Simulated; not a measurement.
# Mg on Ir(111): change of the work function, part 3 of 4

How does Mg on the fcc site change the work function of Ir(111) as the layer fills?

Plane-wave DFT, PBE, built-in PAW.

So far, work function, upper face (eV): step 2 (the clean slab) 5.49; step 3 (37 atoms, coverage 0.111 ML, cell 3x3) 3.60.

### 4. The covered slab, k-mesh 6×6×1, coverage 0.25 ML

System of this step: Mg/Ir(111). The cell holds 17 atoms: 16 Ir and 1 Mg. Cell: a = 5.431 Å, b = 5.431 Å, c = 27.081 Å, α = 90.0°, β = 90.0°, γ = 60.0°. Vacuum lies along c.

Another coverage, to see how the dipoles act on each other as their distance changes.

Contents of input.yaml:

```yaml
crystal:
  lattice:
    - [5.4305800796, 0.0, 0.0]
    - [2.7152900398, 4.7030203062, 0.0]
    - [0.0, 0.0, 27.0805029441]
  atoms:
    - { symbol: Ir, position: [0.0, 0.0, 0.3323424243] }
    - { symbol: Ir, position: [0.1666666667, 0.1666666667, 0.4142103659] }
    - { symbol: Ir, position: [0.3333333333, 0.3333333333, 0.4959830028] }
    - { symbol: Ir, position: [0.0, 0.0, 0.5773630908] }
    - { symbol: Ir, position: [0.0, 0.5, 0.3323424243] }
    - { symbol: Ir, position: [0.1666666667, 0.6666666667, 0.4142103659] }
    - { symbol: Ir, position: [0.3333333333, 0.8333333333, 0.4959830028] }
    - { symbol: Ir, position: [0.0, 0.5, 0.5773630908] }
    - { symbol: Ir, position: [0.5, 0.0, 0.3323424243] }
    - { symbol: Ir, position: [0.6666666667, 0.1666666667, 0.4142103659] }
    - { symbol: Ir, position: [0.8333333333, 0.3333333333, 0.4959830028] }
    - { symbol: Ir, position: [0.5, 0.0, 0.5773630908] }
    - { symbol: Ir, position: [0.5, 0.5, 0.3323424243] }
    - { symbol: Ir, position: [0.6666666667, 0.6666666667, 0.4142103659] }
    - { symbol: Ir, position: [0.8333333333, 0.8333333333, 0.4959830028] }
    - { symbol: Ir, position: [0.5, 0.5, 0.5773630908] }
    - { symbol: Mg, position: [0.1666666667, 0.1666666667, 0.6676575757] }
kpoints:
  mp_grid: { grid: [6, 6, 1] }
hamiltonian:
  xc: pbe
scf:
  occupations: { method: fermi_dirac, width: 0.1 }
  convergence: { dr2_threshold: 1.0e-08 }
efield:
  axis: 3
  dipole_correction: true
  ramp_position: 0.97
  ramp_width: 0.06
relax:
  f_tol: 0.02
  max_steps: 60
  constraints: [{ sites: [0, 1, 4, 5, 8, 9, 12, 13] }]
output:
  dos: { projected: true, e_range: [-8, 4] }
  write_potential: true
  write_density: true
  volumetric_format: npy
  elf: true
```

Launch:

```sh
dft run input.yaml --threads 4 --pin off --max-ram 16384MiB --backend cpu --events-out ev --progress --plain --runs-dir out
```

Numbers of over 12 decimals in the logs are rounded to 6 here.

Output:

```text
[...]
Crystal: 17 atoms, lattice volume = 691.640 Å³
Basis set: ecut = 420 eV, 13405 PW (Γ), exchange–correlation on 80×80×384 points (8 copies of the dense FFT grid, shifted against one another)
Bands: 170, of which v1, the nominal top of the filled ones, is band 141 counted from 1 (140 counted from 0)
Symmetry: 6 space group operations
[...]
k-points: 7 of 36 (time reversal used)
[...]
SCF iter   1: F=—  HF=-192882.549662 eV  |F-HF|=—  |Δ(HF+E_count)|=         —  Δρ=8.54e-3  dr2=7.86e0  ethr=1.77e-3  p=0.374 e·Å  D=9.78e-2 V/Å  ΔV_dip=-2.65 eV  dr2_dipole=1.84e0  V_vac-E_F(+/−)=2.54/5.19 eV  ⟨swp⟩=7.7  Hψ=4967  notcnv=0  defer=16
[...]
SCF iter  11: F=-192882.349827 eV  HF=-192882.349827 eV  |F-HF|=1.75e-8  |Δ(HF+E_count)|=   9.20e-8  Δρ=6.17e-7  dr2=7.07e-9  ethr=3.55e-12  p=0.326 e·Å  D=8.52e-2 V/Å  ΔV_dip=-2.31 eV  dr2_dipole=9.61e-10  V_vac-E_F(+/−)=3.20/5.50 eV  ⟨swp⟩=17.1  Hψ=8976  notcnv=0
SCF 1 converged in 11 iterations: F = -192882.349827 eV  dr2 = 7.07e-9
[...]
relax step   1: F+E_penalty+E_count = -192882.34982677 eV  Δ(F+E_penalty+E_count) = +0.000e0 eV  max|allowed force component| = 1.267e0 eV/Å  Δτ_max = 0.0000 Å  (11 SCF iters, accepted)
[...]
SCF iter  11: F=-192882.580069 eV  HF=-192882.580069 eV  |F-HF|=4.57e-9  |Δ(HF+E_count)|=   1.59e-8  Δρ=3.69e-7  dr2=4.02e-9  ethr=1.00e-12  p=0.367 e·Å  D=9.61e-2 V/Å  ΔV_dip=-2.60 eV  dr2_dipole=6.88e-10  V_vac-E_F(+/−)=2.90/5.51 eV  ⟨swp⟩=15.3  Hψ=8412  notcnv=0
SCF 2 converged in 11 iterations: F = -192882.580069 eV  dr2 = 4.02e-9
relax step   2: F+E_penalty+E_count = -192882.58006884 eV  Δ(F+E_penalty+E_count) = -2.302e-1 eV  max|allowed force component| = 5.962e-1 eV/Å  Δτ_max = 0.1948 Å  (11 SCF iters, accepted)
[...]
SCF iter  10: F=-192882.603940 eV  HF=-192882.603940 eV  |F-HF|=2.12e-8  |Δ(HF+E_count)|=   6.11e-9  Δρ=6.30e-7  dr2=8.68e-9  ethr=3.55e-12  p=0.390 e·Å  D=1.02e-1 V/Å  ΔV_dip=-2.76 eV  dr2_dipole=2.66e-10  V_vac-E_F(+/−)=2.74/5.50 eV  ⟨swp⟩=16.4  Hψ=8895  notcnv=0
SCF 3 converged in 10 iterations: F = -192882.603940 eV  dr2 = 8.68e-9
relax step   3: F+E_penalty+E_count = -192882.60394033 eV  Δ(F+E_penalty+E_count) = -2.387e-2 eV  max|allowed force component| = 4.957e-1 eV/Å  Δτ_max = 0.1954 Å  (10 SCF iters, accepted)
[...]
relax step   4: F+E_penalty+E_count = -192882.61789683 eV  Δ(F+E_penalty+E_count) = -1.396e-2 eV  max|allowed force component| = 1.268e-1 eV/Å  Δτ_max = 0.0883 Å  (10 SCF iters, accepted)
SCF iter   1: F=—  HF=-192882.619386 eV  |F-HF|=—  |Δ(HF+E_count)|=         —  Δρ=6.77e-4  dr2=1.53e-2  ethr=2.72e-5  p=0.380 e·Å  D=9.95e-2 V/Å  ΔV_dip=-2.69 eV  dr2_dipole=6.61e-3  V_vac-E_F(+/−)=2.81/5.50 eV  ⟨swp⟩=3.0  Hψ=2222  notcnv=0  defer=31
[...]
SCF iter   9: F=-192882.620100 eV  HF=-192882.620100 eV  |F-HF|=4.51e-9  |Δ(HF+E_count)|=   1.72e-9  Δρ=3.16e-7  dr2=2.00e-9  ethr=3.55e-12  p=0.382 e·Å  D=1.00e-1 V/Å  ΔV_dip=-2.71 eV  dr2_dipole=2.78e-11  V_vac-E_F(+/−)=2.80/5.50 eV  ⟨swp⟩=14.3  Hψ=8278  notcnv=0
SCF 5 converged in 9 iterations: F = -192882.620100 eV  dr2 = 2.00e-9
relax step   5: F+E_penalty+E_count = -192882.62009976 eV  Δ(F+E_penalty+E_count) = -2.203e-3 eV  max|allowed force component| = 1.882e-2 eV/Å  Δτ_max = 0.0211 Å  (9 SCF iters, accepted)
[...]
SCF converged after 9 iterations
Free energy (F): -192882.620100 eV
[...]
Internal energy: -192882.014425 eV  (E = F + TS)
E sigma→0 (E₀):  -192882.317262 eV
Entropy (-TS):   -0.605675 eV (-35.628 meV/atom)
Fermi energy:    5.959945 eV
Dipole field:    D = 0.099977 V/Å  (p = 0.382137 e·Å, saw-weighted, corrected)
Work function:   Φ+ = 2.7958 eV   Φ− = 5.5032 eV
[...]
--- Forces (eV/Å), atoms counted from 1 ---
  atom   1  Ir    -0.00439148    -0.00253542     0.17125265
  atom   2  Ir     0.00000000    -0.00000000     0.00032140
  atom   3  Ir     0.00012399     0.00007159    -0.00342484
  atom   4  Ir     0.00294303     0.00169916     0.01091510
  atom   5  Ir     0.00000000     0.00507085     0.17125265
  atom   6  Ir     0.06514552    -0.03761178    -0.24967838
  atom   7  Ir    -0.00000000    -0.00014317    -0.00342484
  atom   8  Ir     0.00000000    -0.00339832     0.01091510
  atom   9  Ir     0.00439148    -0.00253542     0.17125265
  atom  10  Ir    -0.00000000     0.07522357    -0.24967838
  atom  11  Ir    -0.00012399     0.00007159    -0.00342484
  atom  12  Ir    -0.00294303     0.00169916     0.01091510
  atom  13  Ir     0.00000000    -0.00000000     0.20812007
  atom  14  Ir    -0.06514552    -0.03761178    -0.24967838
  atom  15  Ir    -0.00000000    -0.00000000    -0.00719482
  atom  16  Ir     0.00000000     0.00000000     0.01881995
  atom  17  Mg     0.00000000    -0.00000000    -0.00727011
  max |Σ_I F_I| component: 9.90e-6 eV/Å
--- Band table (eV; the first three rows and the last of 7) ---
  k-point 0: bands = [... 137 lower, 6.5503, 6.5719, 6.6876, 6.6876, 6.7953, 6.8671, 6.8671, 6.9489, ... 25 higher]
  k-point 1: bands = [... 137 lower, 6.2014, 6.2528, 6.3171, 6.3767, 6.4362, 6.4781, 6.4918, 6.5750, ... 25 higher]
  k-point 2: bands = [... 137 lower, 5.4185, 5.4214, 5.6192, 5.7009, 5.9013, 6.0088, 6.0868, 6.1116, ... 25 higher]
  k-point 6: bands = [... 137 lower, 5.4232, 5.6321, 5.6608, 5.6871, 5.7162, 5.9610, 6.0535, 6.0855, ... 25 higher]
--- Relaxed structure (5 steps of the walk, 5 accepted, 0 SCFs on fresh bases) ---
  F+E_penalty+E_count = -192882.62009976 eV   max|allowed force component| = 1.882e-2 eV/Å
  atoms:
[...]
- { symbol: Ir, position: [0.166667, 0.166667, 0.4142103659] }
    - { symbol: Ir, position: [0.333397, 0.333397, 0.496630] }
    - { symbol: Ir, position: [-0.0032288, -0.0032288, 0.578108] }
    - { symbol: Ir, position: [0.0, 0.500000, 0.3323424243] }
    - { symbol: Ir, position: [0.166667, 0.666667, 0.4142103659] }
    - { symbol: Ir, position: [0.333397, 0.833205, 0.496630] }
    - { symbol: Ir, position: [-0.0032288, 0.506458, 0.578108] }
    - { symbol: Ir, position: [0.500000, -1.7959490104491815e-17, 0.3323424243] }
    - { symbol: Ir, position: [0.666667, 0.166667, 0.4142103659] }
    - { symbol: Ir, position: [0.833205, 0.333397, 0.496630] }
    - { symbol: Ir, position: [0.506458, -0.0032288, 0.578108] }
    - { symbol: Ir, position: [0.5, 0.500000, 0.3323424243] }
    - { symbol: Ir, position: [0.666667, 0.666667, 0.4142103659] }
    - { symbol: Ir, position: [0.833333, 0.833333, 0.495299] }
    - { symbol: Ir, position: [0.5, 0.500000, 0.578505] }
    - { symbol: Mg, position: [0.166667, 0.166667, 0.655725] }
```

It took 2.6 min on 4 threads of Arm Neoverse V1, shared host; peak memory 2.8 GiB; 10 min of CPU time.

Step by step:

| step | energy less that of the first step (eV) | largest force component (eV/Å) |
| --- | --- | --- |
| 1 | 0.0000 | 1.2671 |
| 2 | -0.2302 | 0.5962 |
| 3 | -0.2541 | 0.4957 |
| 4 | -0.2681 | 0.1268 |
| 5 | -0.2703 | 0.0188 |

The run keeps the 6 symmetry operations that it works with, so distortions that break them were not tested.

The atoms that moved most (Å):

| atom | dx | dy | dz | length |
| --- | --- | --- | --- | --- |
| Mg17 | 0.000 | 0.000 | -0.323 | 0.323 |
| Ir4 | -0.026 | -0.015 | 0.020 | 0.036 |
| Ir12 | 0.026 | -0.015 | 0.020 | 0.036 |
| Ir8 | 0.000 | 0.030 | 0.020 | 0.036 |
| Ir16 | 0.000 | 0.000 | 0.031 | 0.031 |
| Ir15 | 0.000 | 0.000 | -0.019 | 0.019 |
| Ir11 | -0.001 | 0.000 | 0.018 | 0.018 |
| Ir7 | 0.000 | -0.001 | 0.018 | 0.018 |

The relaxed structure:

```
Ir Mg
1.0
     5.43058    0.00000    0.00000
     2.71529    4.70302    0.00000
     0.00000    0.00000   27.08050
Ir Mg
16 1
Direct
  0.00000 0.00000 0.33234
  0.16667 0.16667 0.41421
  0.33340 0.33340 0.49663
  0.99677 0.99677 0.57811
  0.00000 0.50000 0.33234
  0.16667 0.66667 0.41421
  0.33340 0.83321 0.49663
  0.99677 0.50646 0.57811
  0.50000 0.00000 0.33234
  0.66667 0.16667 0.41421
  0.83321 0.33340 0.49663
  0.50646 0.99677 0.57811
  0.50000 0.50000 0.33234
  0.66667 0.66667 0.41421
  0.83333 0.83333 0.49530
  0.50000 0.50000 0.57850
  0.16667 0.16667 0.65572
```

This step gave:

* energy at zero smearing: -192882.3173 eV
* work function, upper face: 2.796 eV
* work function, lower face: 5.503 eV
* dipole along the normal: 0.3821 e·Å
* step between the vacuum levels: -2.707 eV

The density of states has structure finer than the step of the table below, so its rows give means over 0.5 eV, whole bins alone (the curve runs from -8 to 1.98 eV). Peaks (eV: height): -3.97: 38.7, -3.91: 40.5, -3.61: 38.1, -3.46: 44.4, -3.10: 42.5, -2.02: 45.0, -1.32: 44.3.

The density of states by energy, zero at the Fermi level; means over each step:

energy (eV), density of states (states/eV a cell) and a bar from the least value:
```
     -7.5        9.0 ###
     -7.0       12.9 #########
     -6.5       18.9 #################
     -6.0       16.9 ##############
     -5.5       15.7 ############
     -5.0       16.2 #############
     -4.5       15.7 ############
     -4.0       21.5 ####################
     -3.5       28.8 ##############################
     -3.0       27.5 ############################
     -2.5       14.7 ###########
     -2.0       22.0 #####################
     -1.5       15.2 ############
     -1.0       22.4 #####################
     -0.5       18.8 #################
      0.0       19.6 ##################
      0.5       21.6 ####################
      1.0       19.4 #################
      1.5        6.4
```

Projected DOS per atom over height of the atomic layer and energy from the Fermi level. Layers: Ir4 Ir4 Ir4 Ir4 Mg from below.

Ten even steps from '0' (0.02 states/eV) to '9' (2.21 states/eV), each cell a mean:
```
10010
32230
46642
66552
53352
64461
74470
53340
64450
53351
73461
96791
66671
45550
35540
34440
44440
35430
46640
25520
14410
01100
```
Columns: height of the atomic layer (Å) from 9 to 17.8; rows upwards: energy from the Fermi level (eV) from -7.96 to 1.95.

ELF in the ca plane at fractional y = 0.167, with atoms of Ir and Mg within 0.2 Å of it. It is the smooth field of the valence electrons, not physical close to the nuclei.

Ten even steps from '0' (0.00) to '9' (0.88), each cell a mean:
```
45433333333345433334434432247775321000000000
44433333333345433334433444455432100000000000
33333355533333333233333332221100000000000000
33333577753333322233333221100000000000000000
33333574652333321233433211000000000000000000
33333477753333322233333221100000000000000000
33333345433333333333333333322110000000000000
45433333333345433345433444455543100000000000
44433333333345433334434421246876421000000000
33333355533333323323333112114898642100000000
33333577753333322223342144412899753100000000
33333574652333321233442242421799863100000000
33333477743333322223342134312899753100000000
33333345433333333333334211015898642000000000
```
Columns run along c (16.0 Å, from fractional 0.32 to 0.91 of the cell), rows up along a (5.4 Å). Atoms in or near the plane, at fractional coordinates: Ir at (0.41, 0.17), Ir at (0.41, 0.67), Mg at (0.66, 0.17).

Electrostatic potential energy in the ca plane at fractional y = 0.167, with atoms of Ir and Mg within 0.2 Å of it. With pseudopotentials it is smooth inside the atoms' cores, unlike the true potential.

Values in eV, 8 rows by 16 columns, each cell a mean:
```
-22   1   1   4 -14 -11  -7 -14   7   6   8   9   9  10  10  10
 -5   1 -28 -10  -2   0   1  -1   9  10   9   9  10  10  10  10
  5  -2 -50 -27   5   7   7   7  10  10  10  10  10  10  10  10
 -4   1 -31 -11  -1   1   2  -1   9  10   9   9  10  10  10  10
-22   1   1   4 -14 -11  -7 -14   7   6   8   9   9  10  10  10
 -5   1 -28 -10  -2   0   2  -1  -2 -13   5   9   9  10  10  10
  5  -2 -50 -27   5   7   8   6 -18 -42   2   8   9  10  10  10
 -4   1 -31 -11  -1   1   3   0  -3 -15   5   9   9  10  10  10
```
Columns run along c (16.0 Å, from fractional 0.32 to 0.91 of the cell; values clipped at the 3rd and 97th percentile), rows up along a (5.4 Å). Atoms in or near the plane, at fractional coordinates: Ir at (0.41, 0.17), Ir at (0.41, 0.67), Mg at (0.66, 0.17).

Valence density in the ca plane at fractional y = 0.167, with atoms of Ir and Mg within 0.2 Å of it. It is the smooth field of the valence electrons, not physical close to the nuclei.

Ten steps, logarithmic in the rise over the least value, from '0' (0 e/Å³) to '9' (25 e/Å³), each cell a mean:
```
44421122211234422234421100000000000000000000
34321122211234422234321000000000000000000000
23222245432223221223221000000000000000000000
12112467642112111112110000000000000000000000
11112577752111111111110000000000000000000000
22212467642122211122210000000000000000000000
33322244422223321223321000000000000000000000
44421122211234422234421000000000000000000000
34321122211234422234321100000000000000000000
23222245432223221122221112100000000000000000
12112467642112111111111268510000000000000000
11112577752111111111111389720000000000000000
22212467642122211112211267510000000000000000
33322244422223321223321111100000000000000000
```
Columns run along c (16.0 Å, from fractional 0.32 to 0.91 of the cell), rows up along a (5.4 Å). Atoms in or near the plane, at fractional coordinates: Ir at (0.41, 0.17), Ir at (0.41, 0.67), Mg at (0.66, 0.17).

The relaxation took 5 steps and lowered the energy by 0.27 eV; the largest force on the free atoms ends at 0.019 eV/Å.

By hand: a sheet of dipoles makes a step −p/(ε₀A) in the electron's potential. With e/ε₀ = 180.95 V·Å, p = 0.3821 e·Å and A = 25.54 Å², that is −180.95 × (0.3821) / 25.54 = -2.707 eV, and the two vacuum levels of the run differ by -2.707 eV.

The covered face has 2.80 eV, -2.69 eV against the clean one; the bare back face has moved by +0.01 eV, a measure of how thin the slab is.

### 5. The covered slab, k-mesh 6×6×1, coverage 0.5 ML

System of this step: Mg/Ir(111). The cell holds 18 atoms: 16 Ir and 2 Mg. Cell: a = 5.431 Å, b = 5.431 Å, c = 27.081 Å, α = 90.0°, β = 90.0°, γ = 60.0°. Vacuum lies along c.

Another coverage, to see how the dipoles act on each other as their distance changes.

Changes to input.yaml since step 4:

```diff
@@ -23,2 +23,3 @@
     - { symbol: Mg, position: [0.1666666667, 0.1666666667, 0.6676575757] }
+    - { symbol: Mg, position: [0.6666666667, 0.1666666667, 0.6676575757] }
 kpoints:
```

Output:

```text
[...]
Crystal: 18 atoms, lattice volume = 691.640 Å³
Basis set: ecut = 420 eV, 13405 PW (Γ), exchange–correlation on 80×80×384 points (8 copies of the dense FFT grid, shifted against one another)
Bands: 176, of which v1, the nominal top of the filled ones, is band 146 counted from 1 (145 counted from 0)
Symmetry: 4 space group operations
[...]
- { symbol: Ir, position: [0.5, 0.500000, 0.332342] }
    - { symbol: Ir, position: [0.66666666665, 0.666667, 0.414210] }
    - { symbol: Ir, position: [0.833354, 0.833292, 0.495605] }
    - { symbol: Ir, position: [0.498909, 0.502183, 0.579150] }
    - { symbol: Mg, position: [0.192605, 0.114790, 0.660979] }
    - { symbol: Mg, position: [0.692605, 0.114790, 0.660979] }
[key lines of the parts left out:]
SCF converged after 8 iterations
Free energy (F): -194806.959271 eV
Fermi energy:    5.937279 eV
Dipole field:    D = 0.059344 V/Å  (p = 0.226825 e·Å, saw-weighted, corrected)
Work function:   Φ+ = 3.8874 eV   Φ− = 5.4944 eV
```

It took 5.2 min on 4 threads; peak memory 3.3 GiB.

(Part 3 of 4 ends here.)

[Logs are printed without paths, hosts, clocks, repeated set-up lines and the standing remarks that a program may print on its own settings, such as how far it seeks lower states.]

[Hosts, paths, dates, database ids (printed as entryN), source tags and the programs' standing remarks are cut or masked in the printed files.]

[Maps of the electrostatic potential energy from the program leave out the sawtooth potential of an applied field or a dipole correction, so their vacuum need not be flat; planar profiles and work functions include it.]

[The density of states shown here was stored with 400 of the rows of the run's finer table, so its peaks can read low, often by over a quarter, or be missed, and its means over a window can be off by a tenth or more.]
